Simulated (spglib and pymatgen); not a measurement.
Simulated powder pattern, Cu Kα, λ = 1.54184 Å (kinematic, ideal powder, no thermal factors, no anomalous dispersion; the 14 strongest lines at most, above 1 %, up to 2θ = 90°):

```
2θ (°)  I/Imax (%)
------  ----------
30.86           43
31.63          100
31.65           99
32.01           50
32.90           13
45.06           43
45.65           28
51.35           20
56.12           19
56.80           22
56.82           12
56.84           22
66.06           11
66.10           11
```

Q: Which structure gives this pattern?
(A) La2ZnRhO6, P2₁/c (No. 14), a = 5.5920 Å, b = 5.7949 Å, c = 9.7165 Å, α = γ = 90.00°, β = 125.10°
(B) La2ZnIrO6, P2₁/c (No. 14), a = 5.5902 Å, b = 5.8228 Å, c = 9.7279 Å, α = γ = 90.00°, β = 124.98°
(C) La2TiZnO6, P2₁/c (No. 14), a = 5.6018 Å, b = 5.7067 Å, c = 9.7266 Å, α = γ = 90.00°, β = 125.11°

A: A, La2ZnRhO6, P2₁/c (No. 14), a = 5.5920 Å, b = 5.7949 Å, c = 9.7165 Å, α = γ = 90.00°, β = 125.10°

Other candidates: La2TiZnO6, DFT-relaxed, Materials Project mp-558528; La2ZnIrO6, DFT-relaxed, Materials Project mp-6152.

Structure: Materials Project mp-10321, relaxed with DFT. (spglib and pymatgen; tolerance 0.01 Å.)
